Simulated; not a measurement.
**CaSe2 (built on the sites of a database entry of BaO2): a soft mode frozen in**

Wanted: the energy along a soft mode of CaSe2 (built on the sites of a database entry of BaO2) and the structure at the end.

Main program and level: unnamed code; DFT PBE+D3(BJ), scalar-relativistic, plane waves, PAW.

The structure was built from a prototype and need not be the compound's stable phase.

## 1. Starting point

Symmetry: I4/mmm, No. 139, tetragonal system. Conventional cell: a = 3.904 Å, b = 3.904 Å, c = 9.908 Å, α = 90.00°, β = 90.00°, γ = 90.00°. Nearest to Ca lie 10 Se at 3.02 to 3.73 Å. Se has 1 Se at 2.46 Å and 5 Ca at 3.02 to 3.73 Å nearest. Farther neighbours and most contacts between anions are not listed.

## 2. Phonons on a q mesh

The cell comes from relaxations at this level that are not shown. Stability and thermal properties need the whole zone. Linear response on a 2×2×2 q mesh gives force constants as far as a supercell of that size would.

The input, input.yaml:

```yaml
crystal:
  lattice:
    - [-1.9521082189, 1.9521082189, 4.9542337987]
    - [1.9521082189, -1.9521082189, 4.9542337987]
    - [1.9521082189, 1.9521082189, -4.9542337987]
  atoms:
    - { symbol: Ca, position: [0.0, 0.0, 0.0] }
    - { symbol: Se, position: [0.3759413487, 0.3759413487, 0.0] }
    - { symbol: Se, position: [0.6240586513, 0.6240586513, 0.0] }
kpoints:
  mp_grid: { grid: [12, 12, 12] }
hamiltonian:
  xc: pbe
  dispersion: d3bj
scf:
  occupations: { method: gaussian, width: 0.01 }
output:
  eigenvalues: true
phonons:
  method: dfpt
  qmesh: [2, 2, 2]
  temperatures: { t_max: 1000, t_step: 50 }
  qpath:
    path:
      - [[0.0, 0.0, 0.0], [0.0, 0.0, 0.5], [0.25, 0.25, 0.25], [0.0, 0.5, 0.0], [0.0, 0.0, 0.0], [0.5, 0.5, -0.5], [0.28881457, 0.71118543, -0.28881457]]
      - [[-0.28881457, 0.28881457, 0.28881457], [0.0, 0.0, 0.0]]
      - [[0.0, 0.0, 0.5], [-0.07762914, 0.07762914, 0.5]]
      - [[0.5, 0.5, -0.07762914], [0.5, 0.5, -0.5]]
    npoints: 10
```

Launch:

```sh
$ dft run input.yaml --threads 4 --pin off --max-ram 7168MiB --backend cpu --events-out ev --progress --plain --runs-dir out
```

Numbers of over 12 decimals in the logs are rounded to 6 here.

The log of the run:

```text
Warning: phonons: the dynamical matrix that this run interpolates holds no multipole term above the dipole-dipole one, and a site of this crystal is no centre of inversion, so its interpolated transverse optical and acoustic branches and sound speeds can stay off near Gamma, and the density of states and the thermodynamics with them. What a run solves at a wave vector of phonons.qpoints, Gamma apart, where the deck admits one, is free of this, and under fd what a larger phonons.supercell samples
Engine: dft, aarch64-unknown-linux-gnu
Pseudopotentials: kind: paw
Pseudopotential: Ca, paw, valence charge 10, recommended cutoff 420 eV (normal), Ca.paw
Pseudopotential: Se, paw, valence charge 16, recommended cutoff 420 eV (normal), Se.paw
Functional definition: PBE
  parameter kappa = 0.804
  parameter beta = 0.066725
  exchange = pbe_x(kappa = kappa, mu = beta*pi^2/3)
  correlation = pbe_c(beta = beta)
Crystal: 3 atoms, lattice volume = 75.517 Å³
Basis set: ecut = 420 eV, 1517 PW (Γ), exchange–correlation on 80×80×80 points (8 copies of the dense FFT grid, shifted against one another)
Bands: 26, of which v1, the nominal top of the filled ones, is band 21 counted from 1 (20 counted from 0)
Symmetry: 16 space group operations
k-points: 163 of 1728
Non-local potential: Ca, projectors of the file, l = 0: 3, l = 1: 2, l = 2: 2
Non-local potential: Se, projectors of the file, l = 0: 2, l = 1: 2, l = 2: 3, l = 3: 1
PAW form: soft (Blöchl's): semilocal exchange-correlation on the pseudo side does not see the compensation charge
PAW one-centre angular grid: Ca, 110 points (default); XC on 64 Gauss nodes
PAW one-centre angular grid: Se, 590 points (default); XC on 64 Gauss nodes
Initial density: superposition of atomic densities (neutral atoms: chi_scale 0, normalization atom), corrected by the library's trained network
Initial wavefunctions: pseudopotential atomic-orbital guess
Functional: x = pbe(κ = 0.804, μ = 0.219515), c = pbe(β = 0.066725)
SCF iter   1: F=—  HF=-12759.527038 eV  |F-HF|=—  |Δ(HF+E_count)|=         —  Δρ=2.69e-3  dr2=9.62e-3  ethr=1.77e-3  ⟨swp⟩=7.3  Hψ=21415  notcnv=0
preconditioner: auto → none  [insulator: Δε(μ)=0.175 eV  Ē_g=9.187 eV  σ=0.010 eV  W_gap=1.00  n_scr=14 (ndim 8)  ℏωp=16.0 eV  f_vac=0.002  D(μ)=0.00/eV (n_scr^D=0)  ε∞_Penn≈4.0]
SCF iter   2: F=—  HF=-12759.525876 eV  |F-HF|=—  |Δ(HF+E_count)|=   1.16e-3  Δρ=1.24e-3  dr2=1.80e-3  ethr=2.29e-5  ⟨swp⟩=3.8  Hψ=9637  notcnv=0  defer=163
SCF iter   3: F=—  HF=-12759.525495 eV  |F-HF|=—  |Δ(HF+E_count)|=   3.81e-4  Δρ=5.95e-4  dr2=1.89e-4  ethr=4.29e-6  ⟨swp⟩=2.4  Hψ=5760  notcnv=0  defer=163
SCF iter   4: F=—  HF=-12759.525588 eV  |F-HF|=—  |Δ(HF+E_count)|=   9.33e-5  Δρ=1.56e-4  dr2=2.05e-5  ethr=4.51e-7  ⟨swp⟩=2.1  Hψ=6256  notcnv=0  defer=163
SCF iter   5: F=—  HF=-12759.525590 eV  |F-HF|=—  |Δ(HF+E_count)|=   1.30e-6  Δρ=4.33e-5  dr2=1.68e-6  ethr=4.88e-8  ⟨swp⟩=2.1  Hψ=5541  notcnv=0  defer=163
SCF iter   6: F=—  HF=-12759.525590 eV  |F-HF|=—  |Δ(HF+E_count)|=   1.67e-7  Δρ=1.06e-5  dr2=8.96e-8  ethr=4.01e-9  ⟨swp⟩=2.0  Hψ=5703  notcnv=0  defer=163
SCF iter   7: F=—  HF=-12759.525590 eV  |F-HF|=—  |Δ(HF+E_count)|=   1.32e-8  Δρ=2.34e-6  dr2=4.66e-9  ethr=2.13e-10  ⟨swp⟩=2.1  Hψ=5939  notcnv=0  defer=163
SCF iter   8: F=—  HF=-12759.525590 eV  |F-HF|=—  |Δ(HF+E_count)|=   1.31e-9  Δρ=3.80e-7  dr2=6.02e-11  ethr=1.11e-11  ⟨swp⟩=2.0  Hψ=7499  notcnv=0  defer=163
SCF iter   9: F=-12759.525590 eV  HF=-12759.525590 eV  |F-HF|=0.00e0  |Δ(HF+E_count)|=  7.09e-11  Δρ=7.26e-8  dr2=2.60e-12  ethr=1.00e-12  ⟨swp⟩=9.0  Hψ=22729  notcnv=0
SCF 1 converged in 9 iterations: F = -12759.525590 eV  dr2 = 2.60e-12
  greatest PAW one-centre occupation: 1.000 electrons in one spin orbital (limit 2), on the Se atom at site 2 (counted from 0), in its partial waves of l = 2
Initial density: read from a saved state, or passed on in memory by an earlier SCF of this step, an earlier step, the calling program or the single point that the run made first
iter 1 solved again at ethr=5.70e-7 eV; its pass at ethr=3.10e-3 eV (dr2=2.39e-4 eV) is discarded
[...]
eigensolver tolerance schedule: the retry pair's looser diagonalisation over-reported the residual by 1052243.30 of it (diagonalisation noise at an unbounded share of the residual, at the tolerance the schedule requests for it); recorded, not acted on — ethr = c·dr2/N_el stays at c = 1.0e-1
preconditioner: auto → none  [insulator: Δε(μ)=0.168 eV  Ē_g=9.153 eV  σ=0.010 eV  W_gap=1.00  n_scr=14 (ndim 8)  ℏωp=16.0 eV  f_vac=0.003  D(μ)=0.00/eV (n_scr^D=0)  ε∞_Penn≈4.1]
[...]
iter 8 did not close the SCF: its close was put off for the readings that it lacked (scf_convergence_deferred on its scf_iter line)
SCF iter   8: F=-12759.525590 eV  HF=-12759.525590 eV  |F-HF|=7.28e-12  |Δ(HF+E_count)|=  3.64e-12  Δρ=6.88e-9  dr2=3.39e-14  ethr=1.00e-12  ⟨swp⟩=1.0  Hψ=4238  notcnv=0
SCF iter   9: F=-12759.525590 eV  HF=-12759.525590 eV  |F-HF|=1.82e-12  |Δ(HF+E_count)|=  1.82e-12  Δρ=4.94e-9  dr2=1.74e-14  ethr=1.00e-12  ⟨swp⟩=1.0  Hψ=9128  notcnv=0
SCF 2 converged in 9 iterations: F = -12759.525590 eV  dr2 = 1.74e-14
k-points: 476 of 1728 (irreducible under 2 space group operations, time reversal used)
iter 1 solved again at ethr=3.37e-7 eV; its pass at ethr=3.10e-3 eV (dr2=1.42e-4 eV) is discarded
SCF iter   1: F=—  HF=-12759.525590 eV  |F-HF|=—  |Δ(HF+E_count)|=         —  Δρ=3.42e-7  dr2=5.93e-11  ethr=3.37e-7  ⟨swp⟩=2.6  Hψ=77621  notcnv=0  defer=1422
eigensolver tolerance schedule: the retry pair's looser diagonalisation over-reported the residual by 2391525.43 of it (diagonalisation noise at an unbounded share of the residual, at the tolerance the schedule requests for it); recorded, not acted on — ethr = c·dr2/N_el stays at c = 1.0e-1
preconditioner: auto → none  [insulator: Δε(μ)=0.168 eV  Ē_g=9.163 eV  n_scr=14 (ndim 8)  ℏωp=16.0 eV  f_vac=0.003  ε∞_Penn≈4.0]
SCF iter   2: F=—  HF=-12759.525590 eV  |F-HF|=—  |Δ(HF+E_count)|=   3.35e-7  Δρ=2.22e-7  dr2=6.96e-11  ethr=1.00e-12  ⟨swp⟩=6.9  Hψ=76667  notcnv=0
SCF iter   3: F=-12759.525590 eV  HF=-12759.525590 eV  |F-HF|=3.27e-11  |Δ(HF+E_count)|=  6.55e-11  Δρ=1.24e-7  dr2=1.05e-11  ethr=1.00e-12  ⟨swp⟩=3.0  Hψ=28004  notcnv=0
SCF 3 converged in 3 iterations: F = -12759.525590 eV  dr2 = 1.05e-11
NSCF: frozen V_eff on 55 k-points
[...]
SCF iter   2: F=—  HF=-12759.519011 eV  |F-HF|=—  |Δ(HF+E_count)|=   1.55e-6  Δρ=3.76e-5  dr2=2.71e-7  ethr=2.22e-9
SCF iter   3: F=-12759.519011 eV  HF=-12759.519011 eV  |F-HF|=4.97e-8  |Δ(HF+E_count)|=   7.21e-7  Δρ=1.04e-5  dr2=3.22e-8  ethr=6.46e-10
SCF 1 converged in 3 iterations: F = -12759.519011 eV  dr2 = 3.22e-8
DFPT response loops at Γ: preconditioner auto → Resta (q_TF=auto, 2.474 Å⁻¹)  ε∞=18.1 (no band partly filled); β = 1.00, the filter's whole step (`scf.mixing.beta` (0.50) is not read by the response loops at its default; to damp them type it under 1.00, their step now; it binds the ground state too); Broyden in place of MSR1
NSCF: frozen V_eff on 163 k-points
NSCF: frozen V_eff on 280 k-points
DFPT response loops at q = (0, 0, 0) (fractional): preconditioner auto → Resta (q_TF=auto, 2.474 Å⁻¹)  ε∞=18.9 (no band partly filled); β = 1.00, the filter's whole step (`scf.mixing.beta` (0.50) is not read by the response loops at its default; to damp them type it under 1.00, their step now; it binds the ground state too); Broyden in place of MSR1
NSCF: frozen V_eff on 952 k-points
DFPT response loops at q = (0, 0, -0.5) (fractional): mixed as the last ones told, above
NSCF: frozen V_eff on 952 k-points
DFPT response loops at q = (0, -0.5, 0) (fractional): mixed as the last ones told, above
NSCF: frozen V_eff on 560 k-points
DFPT response loops at q = (-0.5, -0.5, -0.5) (fractional): mixed as the last ones told, above
SCF converged after 9 iterations
Free energy (F): -12759.525590 eV
Harris-Foulkes:  -12759.525590 eV  (|F-HF|=0.00e0)
Internal energy: -12759.525590 eV  (E = F + TS)
E sigma→0 (E₀):  -12759.525590 eV
Fermi energy:    8.429659 eV
--- Per-component energies (eV) ---
  E_band       = -895.021997
  E_kinetic    = 517.117055
  E_local      = -5688.793640  (includes V_loc(G=0)·N_el)
  E_nonlocal   = -1127.798056
  E_hartree    = 2700.342896
  E_xc         = -347.272903
  E_vxc        = -369.652830  (∫ρ·V_xc dr)
  E_paw        = -4680.859796  (= ΣΔE_a)
  E_vpaw       = 373.420902  (= ΣTr[D̂ρ^β])
  E_aug_tail   = -0.001161  (compensation charges beyond the density's cutoff)
  E_ewald      = -4131.201941
  E_disp       = -1.058044  (pairwise vdW)
  E_smearing   = -0.000000  (= −TS)
  E_closure    = 0.000000  (closes the sum)
  Σ components = -12759.525590   (vs F -12759.525590, Δ=0.00e0)
--- Band table (eV; the first three rows and the last of 163) ---
  k-point 0: bands = [... 17 lower, 6.4356, 6.4356, 7.0857, 7.0857, 9.7623, 10.0849, 11.4388, 12.1464, ... 1 higher]
  k-point 1: bands = [... 17 lower, 6.0162, 6.2265, 6.8940, 7.0865, 10.1077, 10.1409, 11.8223, 12.5164, ... 1 higher]
  k-point 2: bands = [... 17 lower, 5.2811, 5.8013, 6.4374, 7.0416, 10.2412, 11.0352, 12.0024, 12.7674, ... 1 higher]
  k-point 162: bands = [... 17 lower, 5.8435, 5.8435, 8.1070, 8.1070, 8.5131, 9.5505, 10.8357, 12.1894, ... 1 higher]
--- Phonons (Γ-DFPT): 4 representative perturbations + reference (Σ response iterations 12) ---
  ASR residual: 7.795e-5 → 0.000e0 eV/Å²; symmetrization residual: 6.346e-6 eV/Å²
  pairwise dispersion correction: d3bj (s6 = 1.0, s8 = 0.7875, a1 = 0.4289, a2_bohr = 4.4407), with the weights of each atom's references fixed at the reference crystal's, and the forces and stress that the weights' published response gives there kept as a pressure on the atom's counted neighbours (hamiltonian.dispersion)
  ASR residual per site (eV/Å²): 7.80e-5 4.61e-5 4.61e-5
  Γ frequencies (cm⁻¹): -18.37 -18.37 0.00 0.00 0.00 145.86 164.64 164.64 249.34
  Unit cell's response to a homogeneous field: 3 representative field directions (Σ response iterations 18)
  ε∞ (high-frequency dielectric tensor):
        8.766668    -0.000000    -0.000000
       -0.000000     8.766668     0.000000
       -0.000000     0.000000    11.332728
  ε⁰ (static dielectric tensor): not given — the deck does not say what the cell's rigid motions are, and on a molecule in a box or a wire the rigid rotations would enter the sum over the modes at Γ. For a crystal or a slab, whose only rigid motions are the translations, set phonons.rigid_motions: translations.
  Born effective charges Z* (e; rows j = field, columns β = displacement):
    site 0:
         2.81263   -0.00000   -0.00000
        -0.00000    2.81263    0.00000
        -0.00000    0.00000    2.09662
    site 1:
        -1.40632    0.00000    0.00000
         0.00000   -1.40632   -0.00000
         0.00000   -0.00000   -1.04831
    site 2:
        -1.40632   -0.00000    0.00000
        -0.00000   -1.40632   -0.00000
        -0.00000   -0.00000   -1.04831
  Z* charge neutrality: 2.520e-3 e pre-enforcement
  solved inside a basis spanned on the 12×12×12 k-mesh, on 14×14×18 k-points transformed towards the longest dipole: ε∞ is read to err by 3.6e-2, Z* by 1.8e-2 e; Z* is corrected for what the basis lacks
  optical modes at Γ without the LO–TO term, one row a degenerate level:
      ω (cm⁻¹)  modes    IR ((D/Å)²/amu)
        -18.37      2             0.0000
        145.86      1             3.1726
        164.64      2            11.4189
        249.34      1             0.0000
  optical modes at Γ + LO–TO along q̂ = [1.0000, 0.0000, 0.0000]:
      ω (cm⁻¹)  modes    IR ((D/Å)²/amu)
        -18.37      2             0.0000
        145.86      1             3.1726
        164.64      1             5.7094
        213.31      1             5.7094
        249.34      1             0.0000
  optical modes at Γ + LO–TO along q̂ = [0.0000, 1.0000, 0.0000]:
      ω (cm⁻¹)  modes    IR ((D/Å)²/amu)
        -18.37      2             0.0000
        145.86      1             3.1726
        164.64      1             5.7094
        213.31      1             5.7094
        249.34      1             0.0000
  optical modes at Γ + LO–TO along q̂ = [0.0000, 0.0000, 1.0000]:
      ω (cm⁻¹)  modes    IR ((D/Å)²/amu)
        -18.37      2             0.0000
        164.64      2            11.4189
        170.83      1             3.1726
        249.34      1             0.0000
--- Phonons (arbitrary-q DFPT): 4 irreducible q on the 2×2×2 mesh ---
  q = [0.0000, 0.0000, 0.0000] (star 1, of the zone-centre solve; hermiticity 1.31e-6, symmetrization 4.00e-13): -18.37 -18.37 -0.00 -0.00 0.00 145.86 164.64 164.64 249.34
  q = [0.0000, 0.0000, -0.5000] (star 2, 4 solved perturbations in 1512 linear systems a pass and spin channel, the states on 476 of 1728 k-point pairs; hermiticity 1.02e-6, symmetrization 5.17e-13): 56.77 86.83 89.34 98.90 100.61 107.78 190.40 192.90 240.89
  q = [0.0000, -0.5000, 0.0000] (star 4, 6 solved perturbations on 476 of 1728 k-point pairs; hermiticity 1.28e-6, symmetrization 2.73e-13): -58.30 61.68 67.08 71.43 129.17 133.77 159.87 211.30 263.14
  q = [-0.5000, -0.5000, -0.5000] (star 1, 4 solved perturbations in 886 linear systems a pass and spin channel, the states on 280 of 1728 k-point pairs; hermiticity 1.26e-6, symmetrization 6.31e-13): -34.47 -34.47 40.31 40.31 72.30 145.61 166.32 166.32 250.11
  sum rule: each row above includes the acoustic sum rule's correction from the zone centre's row sums; it moved no ω² by more than (0.73 cm⁻¹)²
  mesh force constants: q→R imaginary residual 5.71e-18; ASR residual 7.795e-5 → 0.000e0 eV/Å²; symmetrization residual 7.105e-15 eV/Å²
  interpolated dispersion: 95 rows × 9 modes
  density of states and harmonic sums: on the 18×18×22 q-mesh, interpolated from the force constants of a 2×2×2 supercell (with the dipole–dipole term)
  largest difference from the sums on the solved wave vectors: F 1.85e-1 eV, S 2.49e-4 and C_V 6.32e-5 eV/K
  zero-point energy: 0.066320 eV/cell   skipped modes (ω ≤ 0): 1178, of them read as no rigid motion or as one in doubt: 1175 (6.409e-1 modes/cell left out, lowest -58.30 cm⁻¹)   left out of the sums: 7.13e-2 of the cell's modes: C_V's classical limit lies that fraction below 3 k_B per atom; for a crystal, a wire or a layer, F and S can be off by more, and a phonons.interpolated_qmesh denser along its periods is the remedy for the sampling
```

It took 22 min on 4 threads of Arm Neoverse N1, shared host; peak memory 4.7 GiB; 86 min of CPU time.

In the SCF lines HF is the Harris–Foulkes energy and dr2 the Hartree energy of the density residual, in eV; the loop may stop once dr2 is under the threshold and the program's other checks hold. Hψ counts applications of the Hamiltonian.

This step gave:

```
gap on the k-mesh                                       : 0.1676 eV
volume per atom                                         : 25.17 Å³
sum-rule residual before enforcement                    : 7.80e-5 eV/Å²
lowest frequency on the path                            : -58.30 cm⁻¹
point group                                             : 4/mmm
highest frequency on the path or at a solved wavevector : 263.1 cm⁻¹
highest optical mode at the zone centre (no LO-TO term) : 249.3 cm⁻¹
lowest optical zone-centre mode                         : -18.37 cm⁻¹
lowest mode on the q mesh (acoustic modes at Γ apart)   : -58.3 cm⁻¹
```

Frequencies (cm⁻¹) solved at each irreducible wavevector; negative means imaginary. Frequencies by wavevector, by row:

```csv
q in reciprocal lattice units,star,mode 1,mode 2,mode 3,mode 4,mode 5,mode 6,mode 7,mode 8,mode 9
0 0 0,1,-18.4,-18.4,0,0,0,145.9,164.6,164.6,249.3
0 0 -0.5,2,56.8,86.8,89.3,98.9,100.6,107.8,190.4,192.9,240.9
0 -0.5 0,4,-58.3,61.7,67.1,71.4,129.2,133.8,159.9,211.3,263.1
-0.5 -0.5 -0.5,1,-34.5,-34.5,40.3,40.3,72.3,145.6,166.3,166.3,250.1
```

Interpolated from a 2×2×2 q mesh, rough between the solved points, with the LO-TO term (at Γ the limit along the path; where Γ stands inside the path, tables give the limit on arrival). The phonon branches at the labelled points (cm⁻¹):

```csv
point,branch 1,branch 2,branch 3,branch 4,branch 5,branch 6,branch 7,branch 8,branch 9
Γ,-18,-18,0,0,0,146,165,213,249
halfway,-30,63,73,74,105,128,190,192,251
X,57,87,89,99,101,108,190,193,241
halfway,58,85,86,98,104,108,191,193,241
P,59,83,83,98,107,107,192,192,241
halfway,59,66,73,83,108,125,179,202,250
N,-58,62,67,71,129,134,160,211,263
halfway,-46,-19,46,76,96,136,164,211,254
Γ,-18,-18,0,0,0,147,165,208,249
halfway,-47,-47,46,46,51,159,166,166,250
M,-34,-34,40,40,72,146,166,166,250
halfway,-9,33,62,72,78,135,163,190,251
S,-54,63,65,76,123,135,160,209,260
jump to S0,-54,63,65,76,123,135,160,209,260
halfway,-49,-28,48,82,106,136,163,214,257
Γ,-18,-18,0,0,0,146,165,213,249
jump to X,57,87,89,99,101,108,190,193,241
halfway,58,86,91,93,105,107,190,193,241
R,59,85,86,94,104,109,189,194,242
jump to G′,59,85,86,94,104,109,189,194,242
halfway,49,56,68,74,89,126,178,188,250
M,-34,-34,40,40,72,146,166,166,250
```

The phonon branches as a text plot (rows in cm⁻¹; labels by their first letter):

```
    256 |*****           **********   ****************       ****
    243 |     ***********          ***                *******
    230 |
    216 |*                 ******               *******
    203 | ***           ***      ***         ***
    189 |   *************                  **          ******
    176 | **             **         *     *                *****
    163 |*                 ****************************         *
    149 |*                        **   ****          **         *
    136 | ***             ********         **********        ***
    122 |    ***       ********               ** **        **
    109 |    ********** **     *                   *   ****
     96 |   *   ********        *            *         ******
     82 |     ************   ****           ** *****   *****
     69 |  ****         ******   *     **********   *    ********
     56 | ***   ********   ***** *    *    ***   ** *  **  ****
     42 | *    *         *      * *  ******     *  * *      *****
     29 |***                  *  *****      *    *  * *       **
     15 |**   *                *   **      *         **
      2 |
    -11 |*                                * *     *            *
    -25 |    *            *     * ***     *        * **         *
    -38 |****                    **  * ***   *      **
    -52 |                  ******     *       ******
         Γ        X  P      N      Γ     M    S|S     ΓR|G      M
```

Symmetry leaves 4 wavevectors to solve. The lowest mode among them, the acoustic zeros apart, lies at q = (0, -0.5, 0) and is imaginary, 58.3i cm⁻¹, so the energy falls along it.

[end of part 1 of 3]

[Logs are printed without paths, hosts, clocks, repeated set-up lines and the standing remarks that a program may print on its own settings, such as how far it seeks lower states.]

[Hosts, paths, dates, database ids (printed as entryN), source tags and the programs' standing remarks are cut or masked in the printed files.]
